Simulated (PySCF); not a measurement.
Gas-phase reaction: 2 vinylsilane + NH₃ → CH₃SiH₃ + H₃SiNH₂ + C₃H₄ (allene)

Energies from PySCF, thermal terms from the rigid-rotor harmonic-oscillator model, ideal gas at 1 bar. † marks an energy on the PBE0/def2-TZVP geometry and frequencies; other levels use their own. MP2 freezes the core. 6-31G* has spherical d functions here. All species are closed-shell singlets. B3LYP is the form with VWN-RPA correlation. H₃SiNH₂: computed as isolated molecules; such fragments, hydroxides, amides, oligomers or adducts are transient or little studied in the gas. MP2 isn't extrapolated to the basis-set limit; its ΔH°(298 K) is -24.9 kJ in def2-SVP and -27.8 kJ in def2-TZVPP. The harmonic model lacks anharmonicity and excited electronic states, which grow with temperature; levels with a mode under 35 cm⁻¹ are left out. Internal rotation in vinylsilane, CH₃SiH₃, H₃SiNH₂ is treated as a harmonic vibration of one conformer, which makes the entropy rough.

ΔH° and ΔS° at 298 K: B3LYP/6-31G* -40 kJ, -4 J/K; HF/6-31G* -28 kJ, -1 J/K; MP2/def2-TZVPP† -28 kJ, -3 J/K; PBE/def2-SVP -41 kJ, -6 J/K.

Question: With the heat capacities included, give log10 K (1 bar) at 600, 800, 1200, 1800, 2000 K from B3LYP/6-31G*, HF/6-31G*, MP2/def2-TZVPP†, PBE/def2-SVP.

Answer: 
```csv
T (K),B3LYP/6-31G*,HF/6-31G*,MP2/def2-TZVPP†,PBE/def2-SVP
600,3.3,2.4,2.3,3.3
800,2.5,1.8,1.7,2.4
1200,1.6,1.3,1.1,1.6
1800,1.1,0.9,0.8,1.0
2000,1.0,0.8,0.7,0.9
```
